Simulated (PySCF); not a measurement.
All values below come from PBE-D3(BJ)/def2-TZVP // r2SCAN-D4/def2-SVP run with PySCF 2.14.0. Isolated molecules, 0 K electronic values unless said otherwise. 

Reference species: [W(F)2(CH3)4] (neutral, multiplicity 1).

The dipole moment is 1.61 D, the HOMO is -6.73 eV and the mean distance from the central atom to its bonded neighbours comes out as 2.064 Å. The charge on the central atom (Mulliken) comes out as 1.06 e.

Changed species: [W(CH3)6] (6 of 6 F replaced by CH3; the reference has 4 of 6 F replaced by CH3).

Problem. What does the change do to the dipole moment, HOMO, mean distance from the central atom to its bonded neighbours and charge on the central atom (Mulliken)?

Solution. the dipole moment hardly moves; the HOMO rises by 0.91 eV, to -5.82 eV; the mean distance from the central atom to its bonded neighbours increases by 0.098 Å, to 2.162 Å; the charge on the central atom (Mulliken) drops by 0.21 e, to 0.85 e.
